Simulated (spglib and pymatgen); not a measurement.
NaLaS$_{2}$: trigonal, a = 4.2170 Å, b = 4.2170 Å, c = 19.8515 Å, α = 90.00°, β = 90.00°, γ = 120.00°.

Problem. Give the spacings of the planes (-2 0 3) and (3 -1 0) and the angle between them.

Solution. d(-2 0 3) = 1.760 Å, d(3 -1 0) = 1.380 Å, angle between normals 155.6°; both lie in the zone [392].

Problem. Give the spacings of the planes (2 -1 -1) and (2 -1 1) and the angle between them.

Solution. d(2 -1 -1) = 2.097 Å, d(2 -1 1) = 2.097 Å, angle between normals 12.1°; both lie in the zone [-1 -2 0].

Problem. Give the spacings of the planes (0 -1 3) and (3 -2 1) and the angle between them.

Solution. d(0 -1 3) = 3.197 Å, d(3 -2 1) = 1.377 Å, angle between normals 78.5°; both lie in the zone [593].

The structure is the DFT-relaxed one (GGA, GGA+U or r2SCAN) of Materials Project entry mp-1220714. Worked out with spglib and pymatgen to 0.01 Å.
